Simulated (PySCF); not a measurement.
Gas-phase reaction: 3 CH2Cl + F = CCl3F + C2H6

Method: PySCF energies (xtb for GFN2) plus ideal-gas RRHO corrections (1 bar). † marks an energy on the PBE0/def2-TZVP geometry and frequencies; other levels use their own. CCSD(T) freezes the core. Open shells (unrestricted): CH2Cl (multiplicity 2), F (multiplicity 2, electronic degeneracy 6); the rest are closed-shell singlets. GFN2 has no spin-polarisation term. Spin-orbit splitting is ignored; it lowers the true energy and changes the entropy of F. CH2Cl: computed as isolated molecules; such fragments, hydroxides, amides, oligomers or adducts are transient or little studied in the gas. CCSD(T) isn't extrapolated to the basis-set limit; its ΔH°(298 K) is -780.8 kJ in def2-SVP and -775.4 kJ in def2-TZVPP. The harmonic model lacks anharmonicity and excited electronic states, which grow with temperature; levels with a mode under 35 cm⁻¹ are left out. Internal rotation in C2H6 is treated as a harmonic vibration of one conformer, which makes the entropy rough.

ΔH° and ΔS° at 298 K: CCSD(T)/def2-SVP† -781 kJ, -363 J/K; CCSD(T)/def2-TZVPP† -775 kJ, -363 J/K; GFN2-xTB -914 kJ, -370 J/K.

Question: With the heat capacities included, give log10 K (1 bar) at 600, 800, 1400, 1600, 2000 K from CCSD(T)/def2-SVP†, CCSD(T)/def2-TZVPP†, GFN2-xTB.

Answer: 
```
T (K)  CCSD(T)/def2-SVP†  CCSD(T)/def2-TZVPP†  GFN2-xTB
-----  -----------------  -------------------  --------
600                 48.8                 48.4      60.0
800                 31.7                 31.4      40.0
1400                 9.8                  9.6      14.4
1600                 6.2                  6.0      10.1
2000                 1.1                  1.0       4.2
```
